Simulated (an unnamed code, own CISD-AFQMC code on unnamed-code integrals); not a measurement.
CH2S, SMILES `C=S` (lower singlet) (charge 0, multiplicity 1). This singlet lies 1.87 eV below the relaxed triplet at the level composite: frozen-core CCSD(T) with HF/cc-pV5Z and the correlation energy extrapolated as X^-3 from cc-pVQZ and cc-pV5Z, plus phaseless AFQMC minus CCSD(T) in cc-pVTZ // B3LYP-D3(BJ)/def2-TZVP (unnamed code), with a statistical error of ±0.01 eV.

Z-matrix (Å, degrees):
```
C
H 1 1.0888
H 1 1.0888 2 115.51
S 1 1.6055 2 122.25 3 -180.00
```
Charge 0, multiplicity 1.

Frozen-core energies in cc-pVTZ from the unnamed code at a geometry from B3LYP-D3(BJ)/def2-TZVP; the HF reference has <S^2> = 0.00 (restricted, and unstable towards unrestricted orbitals) and the T1 diagnostic is 0.017.

| level | energy (Ha) | difference from CCSDT(Q) (mHa) |
|---|---|---|
| HF | -436.55674 | 379.76 |
| MP2 | -436.89151 | 44.99 |
| CCSD | -436.91650 | 20.00 |
| CCSD(T) | -436.93465 | 1.85 |
| CCSDT | -436.93526 | 1.24 |
| phaseless AFQMC, CISD trial (own CISD-AFQMC code on the unnamed code integrals; ±0.37 mHa) | -436.93610 | 0.41 |
| CCSDT(Q) | -436.93650 | 0.00 |
